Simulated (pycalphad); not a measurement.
All values are pycalphad results on the COST 507 light-alloy database (1999) (1 atm), not direct measurements. The data set is of 1999 and partly superseded. Phase fractions are per mole of atoms.

Question: Give the equilibrium state of Al-10.6Li (wt.%) at 700 K.

Answer: ALLI, fraction 0.605, with 18.3 Li wt.%; FCC_A1, fraction 0.395, with 2.4 Li wt.%.

Question: Give the equilibrium state of Al-10.6Li (wt.%) at 880 K.

Answer: 
```
T = 880.00 K, P = 101325 Pa, N = 1 mol of atoms
G = -44571 J/mol, H = 13681 J/mol, S = 66.20 J/(mol K)  (SER reference)
chemical potentials (J/mol): Al -36538, Li -61991
phase             fraction      x(Al)      x(Li)
LIQUID              0.7677     0.7293     0.2707
ALLI                0.2323     0.5360     0.4640
```

Database names, with the compositions (at.%) that they take in these runs: ALLI: Al 52-54 Li 46-48. FCC_A1 is fcc.
